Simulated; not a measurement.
Bond stretch in CH, doublet.

Methods: CASSCF(5,5)/aug-cc-pVTZ.

The active space was taken from AVAS on the full valence shells. The lowest solution found at each distance is kept, so the active orbitals can change their character along the curve. Natural occupation numbers of the active orbitals:

| R / Å | occupations |
|---|---|
| 0.90 | 1.99 1.92 1.00 0.07 0.01 |
| 0.94 | 1.99 1.92 1.00 0.07 0.01 |
| 1.00 | 1.99 1.93 1.00 0.07 0.02 |
| 1.05 | 1.98 1.93 1.00 0.07 0.02 |
| 1.07 | 1.98 1.93 1.00 0.07 0.02 |
| 1.13 | 1.98 1.93 1.00 0.07 0.02 |
| 1.16 | 1.98 1.93 1.00 0.07 0.03 |
| 1.20 | 1.97 1.93 1.00 0.07 0.03 |
| 1.24 | 1.97 1.93 1.00 0.07 0.04 |
| 1.28 | 1.97 1.93 1.00 0.07 0.04 |
| 1.37 | 1.96 1.92 1.00 0.07 0.05 |
| 1.53 | 1.95 1.90 1.00 0.08 0.06 |
| 1.71 | 1.95 1.85 1.00 0.14 0.06 |
| 1.87 | 1.95 1.79 1.00 0.20 0.06 |
| 1.99 | 1.95 1.73 1.00 0.26 0.05 |
| 2.21 | 1.95 1.60 1.00 0.40 0.05 |
| 2.49 | 1.95 1.43 1.00 0.57 0.05 |
| 2.80 | 1.95 1.27 1.00 0.73 0.05 |
| 3.03 | 1.95 1.19 1.00 0.81 0.05 |
| 3.37 | 1.95 1.12 1.00 0.88 0.05 |
| 3.95 | 1.95 1.05 1.00 0.95 0.05 |
| 4.58 | 1.95 1.02 1.00 0.98 0.05 |
